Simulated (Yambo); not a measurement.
Material: Sr₂NCl (space group R-3m, No. 166); a = b = c = 7.209 Å, α = β = γ = 30.55° (4 atoms in the cell). Cell and atoms were relaxed with LDA from Materials Project entry mp-23033, within its symmetry.

With norm-conserving LDA (Quantum ESPRESSO, 84 Ry, without SOC), the gap between the mesh's edge points (F → F) is 1.643 eV.

By how much does one-shot G0W0 (Yambo; 4×4×4 Γ-centred k mesh, 132 bands and a 7 Ry block in the screening, 132 bands in G with the Bruneval-Gonze terminator, plasmon pole fitted at 27.2 eV) open this gap, and what gap results?

The correction is 1.256 eV, giving 2.899 eV, 1.8 times the LDA value.  Nearest settings tried, and what they do to the gap: 73 bands in W, 73 bands in G: +28 meV; 2×2×2 mesh: -94 meV. Not varied: block. So the settings aren't converged at that level.
